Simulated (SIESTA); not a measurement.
SIESTA 5.4.2, DFT, PBE, numerical atomic orbitals DZP, PseudoDojo PBE standard norm-conserving (rewritten from UPF to PSML): a series of growing systems, each on 24 ranks. The k mesh and basis are held over the series and aren't claimed converged, least of all for the small cells.

```yaml
task: scf
k mesh: 1×1×1
PAO.BasisSize: DZP
PAO.EnergyShift: 0.01 Ry
MeshCutoff: 300 Ry
ElectronicTemperature: 300 K
MaxSCFIterations: 200
SCF.Mixer.Method: Pulay
SCF.Mixer.Weight: 0.25
SCF.Mixer.History: 6
SCF.DM.Tolerance: 0.0001
SolutionMethod: diagon (default)
Diag.Algorithm: Divide-and-Conquer (default)
SCF.Mix: Hamiltonian (default)
SCF.H.Tolerance: 0.001 eV (default)
SCF.Mixer.Variant: stable (default)
```

Hardware: AMD EPYC (Zen 5), 96 cores on 1 socket, no SMT, 12 L3 cache groups.

Times are wall-clock medians of two to five runs, from launch to exit, with nothing else on the machine. Unless noted, each process is bound to its own block of adjacent cores. The times hold for this build (conda-forge: Open MPI, OpenBLAS, ScaLAPACK, ELSI, no OpenMP). Scratch files lie in a memory file system.

Measured:

| system | basis orbitals | electrons | real-space mesh | SCF iterations | wall time | peak memory |
|---|---|---|---|---|---|---|
| cubic fluorite HfO2, atoms displaced (Hf4O8), 12 atoms | 180 | 96 | 64×64×32 | 10 | 1.85 s | 3.0 GiB |
| cubic fluorite HfO2, atoms displaced (Hf8O16), 24 atoms | 360 | 192 | 64×64×64 | 10 | 2.40 s | 3.1 GiB |
| cubic fluorite HfO2, atoms displaced (Hf12O24), 36 atoms | 540 | 288 | 96×64×64 | 10 | 3.08 s | 3.3 GiB |

Still to run:

| system | basis orbitals | electrons | real-space mesh |
|---|---|---|---|
| cubic fluorite HfO2, atoms displaced (Hf18O36), 54 atoms | 810 | 432 | 96×96×64 |
| cubic fluorite HfO2, atoms displaced (Hf27O54), 81 atoms | 1215 | 648 | 96×96×96 |
| cubic fluorite HfO2, atoms displaced (Hf36O72), 108 atoms | 1620 | 864 | 128×96×96 |

### Question
Estimate time and memory of the remaining systems.

### Answer
The two largest measured give a power of ln(3.08/2.40) / ln(36/24) = 0.62 in the count of atoms; the table sets what it predicts beside the runs.

| system | time by that power | SCF iterations | wall time | peak memory |
|---|---|---|---|---|
| cubic fluorite HfO2, atoms displaced (Hf18O36), 54 atoms | 4.0 s | 10 | 4.20 s | 3.6 GiB |
| cubic fluorite HfO2, atoms displaced (Hf27O54), 81 atoms | 5.1 s | 10 | 6.25 s | 4.2 GiB |
| cubic fluorite HfO2, atoms displaced (Hf36O72), 108 atoms | 6.1 s | 10 | 8.74 s | 4.6 GiB |

From the smallest system to the largest the time grows as the power 0.7 of the count of atoms; from step to step the powers are 0.4, 0.6, 0.8, 1.0, 1.2. In the smallest, launch, exit and the like take 0.59 s of the 1.9 s.
